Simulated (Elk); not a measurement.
Elk run on BeSe (F-43m, 2 atoms in the cell): self-consistent single point.

Method of the run: Elk with PBEsol, all-electron FP-LAPW, Elk's shipped species files, APW+lo basis with extra local orbitals.

```
BeSe
1.0
    0.00000     2.57000     2.57000
    2.57000     0.00000     2.57000
    2.57000     2.57000     0.00000
Be Se
1 1
Direct
  0.00000   0.00000   0.00000
  0.25000   0.25000   0.25000
```

Reference input (self-consistent single point, DFT, PBE, all-electron FP-LAPW, Elk's shipped species files, APW+lo basis with extra local orbitals): xctype = 20; rgkmax = 7.5; swidth = 0.00183747 Ha; ngridk = 9 9 9; gmaxvr = 16 1/bohr; nxlo = 2; lorbcnd = true; rmtscf = 0.94; lmaxi = 2; maxscl = 100. This run's input differs from it in these lines:

```diff
@@ -4,3 +4,3 @@
 xctype
-  20
+  22
```

The program printed (abridged):

```
│ Self-consistent loop started │
│ Loop number : 1 │
 total energy                :     -2446.66012902
│ Loop number : 2 │
 total energy                :     -2446.64399735
RMS change in Kohn-Sham potential (target) :    6.259609009     (  0.1000000000E-05)
Absolute change in total energy (target)   :   0.1613167361E-01 (  0.1000000000E-03)
│ Loop number : 3 │
 total energy                :     -2444.94562144
RMS change in Kohn-Sham potential (target) :    3.094235646     (  0.1000000000E-05)
Absolute change in total energy (target)   :    1.702408828     (  0.1000000000E-03)
│ Loop number : 4 │
   [... lines left out ...]
Absolute change in total energy (target)   :   0.1330543439E-02 (  0.1000000000E-03)
│ Loop number : 12 │
 total energy                :     -2443.38017948
RMS change in Kohn-Sham potential (target) :   0.3124708028E-04 (  0.1000000000E-05)
Absolute change in total energy (target)   :   0.4392543424E-03 (  0.1000000000E-03)
│ Loop number : 13 │
 total energy                :     -2443.38023248
RMS change in Kohn-Sham potential (target) :   0.9201751791E-06 (  0.1000000000E-05)
Absolute change in total energy (target)   :   0.5681172433E-04 (  0.1000000000E-03)
Convergence targets achieved

│ Loop number : 14 │

Energies :
 Fermi                       :     0.203700677806
 total energy                :     -2443.38023402

Density of states at Fermi energy :   0.5444283088E-07
 (states/Hartree/unit cell)

Estimated indirect band gap :   0.9432692460E-01
 from k-point      1 to k-point     31
Estimated direct band gap   :   0.1563498029
 at k-point      1

Charges :
 core                        :    20.00000000
 valence                     :    18.00000000
 interstitial                :    3.145696108
 muffin-tins (core leakage)
  species :    1 (Be)
   atom    1                 :    2.634234478     (  0.2038351869E-02)
  species :    2 (Se)
   atom    1                 :    32.22006941     (  0.1529232109E-03)
 total in muffin-tins        :    34.85430389
 total calculated charge     :    37.98769493
 total charge                :    38.00000000
 error                       :   0.1230507008E-01

│ Self-consistent loop stopped │
```

The run converged in 14 iterations. The count includes the last loop, which Elk runs after its targets are met. Against the reference run the gap on the mesh goes from 2.709 to 2.567 eV.

The starting cell has typed, rounded lattice constants, without a prior relaxation at this level. Values depend on the basis (sphere radii, cutoffs, local orbitals), which need not be converged.
